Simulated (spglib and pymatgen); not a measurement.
A powder of Te4Mo3 is trigonal.

Simulated powder pattern, Mo Kα, λ = 0.71073 Å (kinematic, ideal powder, no thermal factors, no anomalous dispersion; the 18 strongest lines at most, above 1 %, up to 2θ = 45°):

| 2θ (°) | I/Imax (%) |
|---|---|
| 5.68 | 94 |
| 11.37 | 22 |
| 12.93 | 65 |
| 13.65 | 56 |
| 13.84 | 30 |
| 16.78 | 39 |
| 17.71 | 26 |
| 18.84 | 100 |
| 20.18 | 14 |
| 20.56 | 22 |
| 21.05 | 47 |
| 24.21 | 28 |
| 24.76 | 13 |
| 27.50 | 19 |
| 29.25 | 13 |
| 32.95 | 16 |
| 34.83 | 14 |
| 35.01 | 15 |

**Question.** What lattice and cell parameters give these lines?

**Answer.** Centring R, a = b = 10.358 Å, c = 11.947 Å, α = β = 90.00°, γ = 120.00°. Lines: 5.68° (1 0 -1 1), 11.37° (2 0 -2 2), 12.93° (2 -1 -1 3)+(1 1 -2 3), 13.65° (3 0 -3 0), 13.84° (3 -2 -1 2)+(1 2 -3 2), 16.78° (4 -3 -1 1)+(1 3 -4 1), 17.71° (0 1 -1 5), 18.84° (2 2 -4 3)+(4 -2 -2 3), 20.18° (5 -2 -3 1)+(3 2 -5 1), 20.56° (0006), 21.05° (5 -3 -2 2)+(2 3 -5 2), 24.21° (3 2 -5 4)+(5 -2 -3 4), 24.76° (3 0 -3 6)+(0 3 -3 6), 27.50° (6 0 -6 0), 29.25° (4 -3 -1 7)+(1 3 -4 7), 32.95° (5 3 -8 2)+(8 -3 -5 2), 34.83° (7 -1 -6 5)+(6 1 -7 5), 35.01° (2 2 -4 9)+(4 -2 -2 9). The structure behind the pattern has space group R-3, hexagonal axes (No. 148); the lines alone need not fix it.

Structure: Materials Project mp-8601, relaxed with DFT. By spglib and pymatgen, symprec 0.01 Å.
